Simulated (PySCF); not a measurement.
AlCl2 (SMILES [Cl][Al+][Cl]), charge +1, singlet, geometry from GFN2-xTB (such geometries of metal compounds can be far from the true shape). Base run: PySCF with PBE/6-31G*.

The PySCF input:
```python
from pyscf import gto, scf, dft

mol = gto.M(
    atom='''
Al    0.000000    0.000000    0.000000
Cl    0.000000    0.000000    1.980111
Cl   -0.000000   -0.000000   -1.980111
''',
    basis='6-31g*',
    charge=1,
    spin=0,
    verbose=4,
)

mf = dft.RKS(mol)
mf.xc = 'pbe'
mf.kernel()
```

Each row names what was changed in the base input (with any setting that the change needs).

```
change                                       ΔE vs base (mEh)  SCF cycles
-------------------------------------------  ----------------  ----------
base                                                    0.000           8
init_guess = atom                                       0.000           8
level_shift = 0.1 (with mf.max_cycle = 100)             0.000           9
init_guess = 1e                                         0.000           9
diis_space = 20                                         0.000           8
init_guess = huckel                                     0.000           9
conv_tol = 1e-4                                         0.052           4
conv_tol = 1e-7                                         0.000           7
solver = newton                                         0.000           -
init_guess = vsap                                       0.000           7
damp = 0.5; diis_start_cycle = 5                        0.000          10
init_guess = sap                                        0.000           7
level_shift = 0.5 (with mf.max_cycle = 100)             0.000          20
```
